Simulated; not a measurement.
C2H4, SMILES `[CH]C` (excited singlet) (charge 0, multiplicity 1). This singlet is an excited state, 0.14 eV above the relaxed triplet at the level composite: frozen-core CCSD(T) with HF/cc-pVQZ and the correlation energy extrapolated as X^-3 from cc-pVTZ and cc-pVQZ, plus CCSDT(Q) minus CCSD(T) in cc-pVDZ // PBE0-D3(BJ)/def2-TZVP.

Level of theory: the program with frozen-core CCSDT(Q)/cc-pVDZ // PBE0-D3(BJ)/def2-TZVP.

Input for the program:
```yaml
crystal:
  periodic: [false, false, false]
  atoms:
    - { symbol: C, position_ang: [0.928359, 0.529458, 0.184052] }
    - { symbol: C, position_ang: [-0.388386, 0.072616, -0.148164] }
    - { symbol: H, position_ang: [1.609291, -0.328283, 0.009434] }
    - { symbol: H, position_ang: [-0.578367, -0.802809, -0.781566] }
    - { symbol: H, position_ang: [-1.181279, 0.820854, -0.19431] }
    - { symbol: H, position_ang: [-0.389618, -0.291835, 0.930554] }
basis:
  gaussian: { orbitals: cc-pVDZ }
correlation:
  method: ccsdt_q
```

Output:

```
Functional definition: HF
917 factors; integrals over basis functions are off by at most 1.9e-7 eV
mean field evaluation 1: about -2119.3129 eV, gradient 1.8e1 eV
mean field evaluation 2: about -2119.3139 eV, gradient 1.8e1 eV
mean field evaluation 4: about -2120.5443 eV, gradient 2.0e0 eV
mean field evaluation 8: about -2120.5676 eV, gradient 4.3e-2 eV
mean field evaluation 16: about -2120.5654 eV, gradient 4.2e-1 eV
mean field -2120.56761988 eV, -77.9294226583 hartree, gradient 2.5e-6 eV, S^2 0.000000; 0 other end points of the search recorded, 0 dependent functions left out; unrestricted orbitals would lower it
2 core orbitals not correlated
reference -2120.56761988 eV, -77.9294226583 hartree; 6, 6 occupied and 40, 40 virtual orbitals, 917 factors
second order -7.03832092 eV of doubles, -0.00000000 eV of singles
cycle   1  -7.72849238 eV  change   -6.9e-1 eV  update   7.5e-2
cycle   2  -8.16525684 eV  change   -4.4e-1 eV  update   3.2e-2
cycle   3  -8.30834013 eV  change   -1.4e-1 eV  update   1.8e-2
cycle   4  -8.29045088 eV  change    1.8e-2 eV  update   8.2e-3
cycle   5  -8.29520873 eV  change   -4.8e-3 eV  update   4.6e-3
cycle   6  -8.29990324 eV  change   -4.7e-3 eV  update   2.3e-3
cycle   7  -8.29923276 eV  change    6.7e-4 eV  update   1.1e-3
cycle   8  -8.29945426 eV  change   -2.2e-4 eV  update   5.1e-4
cycle   9  -8.29985663 eV  change   -4.0e-4 eV  update   1.9e-4
cycle  10  -8.29966850 eV  change    1.9e-4 eV  update   8.3e-5
cycle  11  -8.29971625 eV  change   -4.8e-5 eV  update   4.8e-5
cycle  12  -8.29973381 eV  change   -1.8e-5 eV  update   2.8e-5
cycle  13  -8.29975929 eV  change   -2.5e-5 eV  update   1.8e-5
cycle  14  -8.29976686 eV  change   -7.6e-6 eV  update   9.4e-6
cycle  15  -8.29976400 eV  change    2.9e-6 eV  update   4.9e-6
cycle  16  -8.29975919 eV  change    4.8e-6 eV  update   2.5e-6
cycle  17  -8.29975913 eV  change    5.6e-8 eV  update   1.1e-6
perturbative correction -0.01237400 eV, -0.0004547360 hartree
Total energy: -2128.87975301 eV, -78.2348879167 hartree
```
